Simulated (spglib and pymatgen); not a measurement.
Nd₂Mn₃FeSi₄ in P-4m2

Space group P-4m2 (No. 115); a = b = 3.957 Å, c = 10.447 Å, α = β = γ = 90.00°

```
atom  site  symmetry       x       y       z
----  ----  --------  ------  ------  ------
Nd      2g      2mm.  0.0000  0.5000  0.2487
Mn      1d      -4m2  0.0000  0.0000  0.5000
Mn      1a      -4m2  0.0000  0.0000  0.0000
Mn      1c      -4m2  0.5000  0.5000  0.5000
Fe      1b      -4m2  0.5000  0.5000  0.0000
Si      2g      2mm.  0.5000  0.0000  0.1218
Si      2g      2mm.  0.5000  0.0000  0.3744
```

**Question.** Expand the sites to the full conventional cell.

**Answer.** 10 atoms, in fractional coordinates:

| atom | x | y | z |
|---|---|---|---|
| Nd | 0.0000 | 0.5000 | 0.2487 |
| Nd | 0.5000 | 0.0000 | 0.7513 |
| Mn | 0.0000 | 0.0000 | 0.5000 |
| Mn | 0.0000 | 0.0000 | 0.0000 |
| Mn | 0.5000 | 0.5000 | 0.5000 |
| Fe | 0.5000 | 0.5000 | 0.0000 |
| Si | 0.0000 | 0.5000 | 0.8782 |
| Si | 0.5000 | 0.0000 | 0.1218 |
| Si | 0.0000 | 0.5000 | 0.6256 |
| Si | 0.5000 | 0.0000 | 0.3744 |

The structure is the DFT-relaxed one (GGA, GGA+U or r2SCAN) of Materials Project entry mp-1220287. Analysis: spglib and pymatgen, 0.01 Å.
